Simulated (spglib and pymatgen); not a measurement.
MnMoN$_{2}$ structure problem

```
MnMoN2
1.0
    2.92496     0.00000     0.00000
   -1.46248     2.53309     0.00000
    0.00000     0.00000    11.11290
Mn Mo N
2 2 4
Direct
  0.00000   0.00000   0.00000
  0.00000   0.00000   0.50000
  0.00000   0.00000   0.75000
  0.00000   0.00000   0.25000
  0.66667   0.33333   0.86657
  0.33333   0.66667   0.13343
  0.33333   0.66667   0.36657
  0.66667   0.33333   0.63343
```

Task: Give the reciprocal lattice vectors (with 2π) and the volume of the Brillouin zone.

Result: rows in 1/Å:
```
2.1481  1.2402  0.0000
0.0000  2.4804  0.0000
0.0000  0.0000  0.5654
```

Zone volume 3.013 Å⁻³.

Task: How many irreducible k-points remain of a Γ-centred 12×12×2 mesh, with time reversal?

Result: 38 of 288.

The structure is the DFT-relaxed one (GGA, GGA+U or r2SCAN) of Materials Project entry mp-9374. Worked out with spglib and pymatgen to 0.01 Å.
